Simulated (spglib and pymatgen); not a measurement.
Er$_{2}$C(NO)$_{2}$: a form to analyse

The cell below is in an arbitrary setting: basis, origin, orientation and order of atoms are not standard.

```
Er2C(NO)2
1.0
   -0.45402    -1.02372     8.88575
   -3.59269    -2.92724     9.27271
   -0.19789    -3.49213    -1.17908
C Er N O
1 2 2 2
Direct
  0.89158   0.71137   0.02422
  0.91085   0.36841   0.03385
  0.87231   0.05434   0.01459
  0.19444   0.55994   0.17565
  0.58872   0.86280   0.87279
  0.43041   0.77529   0.29364
  0.35275   0.64746   0.75480
```

### Question
Determine the space group and list the independent atoms.

### Answer
Trigonal, point group -3m, Pearson symbol hP7; the primitive cell holds 7 atoms. Sites, in one of the equivalent choices of origin:

Space group P-3m1 (No. 164); a = b = 3.691 Å, c = 8.160 Å, α = β = 90.00°, γ = 120.00°

| atom | site | symmetry | x | y | z |
|---|---|---|---|---|---|
| Er | 2d | 3m. | 0.6667 | 0.3333 | 0.1763 |
| C | 1b | -3m. | 0.0000 | 0.0000 | 0.5000 |
| N | 2c | 3m. | 0.0000 | 0.0000 | 0.3486 |
| O | 2d | 3m. | 0.3333 | 0.6667 | 0.1028 |

Coordinates from mp-6574 of the Materials Project (computed, not measured). By spglib and pymatgen, symprec 0.01 Å.
